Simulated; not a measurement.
Some atoms of an NVE trajectory of Li (bcc), cell Li54, with the crystal as the starting point [in the run: it stayed crystalline; mean temperature 302 K (target 300 K); density 0.52 g/cm³, volume +3 % from the start crystal's]; time step 1.5 fs, velocity Verlet. All values below come from r2SCAN (plane waves, PAW). On the run's last frame a denser k-mesh moved the forces by 0.007 eV/Å rms, the static pressure by -0.02 GPa and the free energy by -12 meV/atom, which is about how far such values are converged.

| atom | mass (u) | x y z (Å) | v (Å/fs) | F (eV/Å) |
|---|---|---|---|---|
| Li2 | 6.940 | 1.26811 0.59614 1.80374 | 0.003995 0.013250 0.002522 | 0.2015 0.4210 -0.0320 |
| Li8 | 6.940 | 1.77778 4.86535 1.61241 | 0.002349 0.002696 0.009304 | -0.2686 0.3735 -0.1163 |
| Li12 | 6.940 | 1.44409 5.01917 8.83089 | -0.004280 0.009876 0.005588 | 0.0517 0.0770 0.0275 |
| Li21 | 6.940 | 3.51038 -0.48928 3.41247 | 0.013367 0.000376 0.004579 | -0.0774 -0.1393 0.1437 |
| Li25 | 6.940 | 3.28787 3.20835 -0.18771 | 0.002826 0.010298 0.002413 | 0.1267 -0.0979 0.1956 |
| Li27 | 6.940 | 3.00743 3.02555 3.13428 | -0.006078 -0.015135 0.002183 | 0.1802 -0.1617 0.0539 |
| Li34 | 6.940 | 5.37995 8.29139 5.22846 | -0.000766 -0.002563 -0.000159 | -0.1360 0.0518 0.0580 |
| Li51 | 6.940 | 7.05561 6.53887 3.58981 | -0.004515 0.003470 -0.003985 | -0.1697 0.0701 0.0922 |

Give their positions one step later.

x' = x + vΔt + FΔt²/(2m), with 1 eV/(Å·u) = 0.0096485 Å/fs².
| atom | x' y' z' (Å) |
|---|---|
| Li2 | 1.27442 0.61667 1.80747 |
| Li8 | 1.78088 4.86997 1.62618 |
| Li12 | 1.43775 5.03411 8.83931 |
| Li21 | 3.53031 -0.48893 3.41957 |
| Li25 | 3.29231 3.22364 -0.18379 |
| Li27 | 2.99859 3.00259 3.13764 |
| Li34 | 5.37859 8.28763 5.22831 |
| Li51 | 7.04857 6.54418 3.58398 |
